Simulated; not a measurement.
Bond length: PBE against PBE0 for 22 species with C–H bonds (Å; each level at its own relaxed geometries; where no basis is named, def2-TZVP; DFT functionals carry a dispersion term only where D3 is named).

```csv
species,quantity,PBE
"C3H5Ga (SMILES [GaH2][CH]1C=C1), singlet",mean C–H bond,1.089
"C2H11NSi2 (SMILES CC[SiH2][SiH2]N), singlet",mean C–H bond,1.101
"C6H6Si, C1=CC2=C[Si@H]2C=C1 (C1), singlet",mean C–H bond,1.094
"C2H7ClSi (SMILES C[C@@H]([SiH3])Cl), singlet",mean C–H bond,1.100
"CH9NSi2 (SMILES C[SiH2][SiH2]N), singlet",mean C–H bond,1.099
"C2H4OSi2, bonds 1 C–C, 2 C–H, 2 C–Si, 2 H–Si, 2 O–Si (Cs), singlet",mean C–H bond,1.098
"CH6OSi (SMILES CO[SiH3]), singlet",mean C–H bond,1.102
"C3H10Al2 (SMILES C[CH2][AlH][CH2][AlH2]), singlet",mean C–H bond,1.104
"C3H7Al (SMILES C=[CH][AlH][CH3]), singlet",mean C–H bond,1.099
"CH10Si4 (SMILES [SiH3][Si@@H]1C[SiH2][SiH2]1), singlet",mean C–H bond,1.100
"C3H9Ga (SMILES C[CH](C)[GaH2]), singlet",mean C–H bond,1.103
"C3H10Si (SMILES CC[SiH2]C), singlet",mean C–H bond,1.101
"CH6AlN (SMILES C[NH][AlH2]), singlet",mean C–H bond,1.103
"CH8OSi2, C[SiH2]O[SiH3] (Cs), singlet",mean C–H bond,1.100
"CH6Cl2Si2 (SMILES [SiH3][C@H](Cl)[SiH2]Cl), singlet",mean C–H bond,1.100
"CH7NSi (SMILES C[SiH2]N), singlet",mean C–H bond,1.100
"C2H10Si2 (SMILES CC[SiH2][SiH3]), singlet",mean C–H bond,1.101
"C5H8Si (SMILES C1=C[SiH2]C=CC1), singlet",mean C–H bond,1.101
"AlH3(NMe3), singlet",mean C–H bond,1.099
"C2H8Ge2 (SMILES C=[CH][GeH2][GeH3]), singlet",mean C–H bond,1.094
"CH6F2Si2 (SMILES FC[SiH2][SiH2]F), singlet",mean C–H bond,1.103
"C2H9NSi (SMILES CCN[SiH3]), singlet",mean C–H bond,1.102
```

Task: Predict the sign and size of the difference between PBE and PBE0 for these rows.

Result: Over these rows PBE lies above PBE0 in 22 and below it in 0. Mean signed difference +0.007 Å (median +0.007), mean absolute 0.007 Å. Range: +0.007 (C3H5Ga (SMILES [GaH2][CH]1C=C1), singlet) to +0.008 (C2H4OSi2, bonds 1 C–C, 2 C–H, 2 C–Si, 2 H–Si, 2 O–Si (Cs), singlet); nearest: C3H5Ga (SMILES [GaH2][CH]1C=C1), singlet; C2H11NSi2 (SMILES CC[SiH2][SiH2]N), singlet; C6H6Si, C1=CC2=C[Si@H]2C=C1 (C1), singlet; C2H7ClSi (SMILES C[C@@H]([SiH3])Cl), singlet; CH9NSi2 (SMILES C[SiH2][SiH2]N), singlet; C3H10Al2 (SMILES C[CH2][AlH][CH2][AlH2]), singlet; C3H7Al (SMILES C=[CH][AlH][CH3]), singlet; CH10Si4 (SMILES [SiH3][Si@@H]1C[SiH2][SiH2]1), singlet; C3H9Ga (SMILES C[CH](C)[GaH2]), singlet; C3H10Si (SMILES CC[SiH2]C), singlet; CH6AlN (SMILES C[NH][AlH2]), singlet; CH8OSi2, C[SiH2]O[SiH3] (Cs), singlet; CH6Cl2Si2 (SMILES [SiH3][C@H](Cl)[SiH2]Cl), singlet; CH7NSi (SMILES C[SiH2]N), singlet; C2H10Si2 (SMILES CC[SiH2][SiH3]), singlet; AlH3(NMe3), singlet; C2H8Ge2 (SMILES C=[CH][GeH2][GeH3]), singlet.

```
species                                                                  quantity    PBE   PBE0  PBE − PBE0
------------------------------------------------------------------  -------------  -----  -----  ----------
C3H5Ga (SMILES [GaH2][CH]1C=C1), singlet                            mean C–H bond  1.089  1.082      +0.007
C2H11NSi2 (SMILES CC[SiH2][SiH2]N), singlet                         mean C–H bond  1.101  1.094      +0.007
C6H6Si, C1=CC2=C[Si@H]2C=C1 (C1), singlet                           mean C–H bond  1.094  1.086      +0.007
C2H7ClSi (SMILES C[C@@H]([SiH3])Cl), singlet                        mean C–H bond  1.100  1.093      +0.007
CH9NSi2 (SMILES C[SiH2][SiH2]N), singlet                            mean C–H bond  1.099  1.092      +0.007
C2H4OSi2, bonds 1 C–C, 2 C–H, 2 C–Si, 2 H–Si, 2 O–Si (Cs), singlet  mean C–H bond  1.098  1.090      +0.008
CH6OSi (SMILES CO[SiH3]), singlet                                   mean C–H bond  1.102  1.095      +0.008
C3H10Al2 (SMILES C[CH2][AlH][CH2][AlH2]), singlet                   mean C–H bond  1.104  1.096      +0.007
C3H7Al (SMILES C=[CH][AlH][CH3]), singlet                           mean C–H bond  1.099  1.092      +0.007
CH10Si4 (SMILES [SiH3][Si@@H]1C[SiH2][SiH2]1), singlet              mean C–H bond  1.100  1.093      +0.007
C3H9Ga (SMILES C[CH](C)[GaH2]), singlet                             mean C–H bond  1.103  1.096      +0.007
C3H10Si (SMILES CC[SiH2]C), singlet                                 mean C–H bond  1.101  1.094      +0.007
CH6AlN (SMILES C[NH][AlH2]), singlet                                mean C–H bond  1.103  1.095      +0.007
CH8OSi2, C[SiH2]O[SiH3] (Cs), singlet                               mean C–H bond  1.100  1.093      +0.007
CH6Cl2Si2 (SMILES [SiH3][C@H](Cl)[SiH2]Cl), singlet                 mean C–H bond  1.100  1.093      +0.007
CH7NSi (SMILES C[SiH2]N), singlet                                   mean C–H bond  1.100  1.093      +0.007
C2H10Si2 (SMILES CC[SiH2][SiH3]), singlet                           mean C–H bond  1.101  1.094      +0.007
C5H8Si (SMILES C1=C[SiH2]C=CC1), singlet                            mean C–H bond  1.101  1.093      +0.008
AlH3(NMe3), singlet                                                 mean C–H bond  1.099  1.092      +0.007
C2H8Ge2 (SMILES C=[CH][GeH2][GeH3]), singlet                        mean C–H bond  1.094  1.087      +0.007
CH6F2Si2 (SMILES FC[SiH2][SiH2]F), singlet                          mean C–H bond  1.103  1.095      +0.008
C2H9NSi (SMILES CCN[SiH3]), singlet                                 mean C–H bond  1.102  1.095      +0.008
```

PBE0 is itself an approximate functional, so these are differences between two approximations. How the rows were picked: each rests on the lowest structure that PBE0 found for a species, here main-group singlets alone whose bonds of this kind lie within 0.06 Å of each other, and only if it has the bonds drawn (isomer and cluster sets apart). 123 such values of this class stand on points that pass the checks (modes over 15 cm⁻¹, clear bonding, no singlet with degenerate open orbitals and, where defined, T1 under 0.022 for singlets or 0.03 for open shells and <S²> within 0.1 of the pure value); species with a large T1 in CCSD(T) are not taken. For 120 of them PBE reaches like points (same bonds, angles within 12°, torsions within 30°, angle sums at three-coordinate atoms within 8°) that pass too; the other 3 are left out, so the spread may be understated. These 22, one a species, are a random draw from those not tabulated elsewhere. Differences are taken before rounding.

C3H5Ga (SMILES [GaH2][CH]1C=C1), singlet, C3H7Al (SMILES C=[CH][AlH][CH3]), singlet, C3H9Ga (SMILES C[CH](C)[GaH2]), singlet: The multiplicity was held at 1; other spin states were not compared, and one may lie lower.
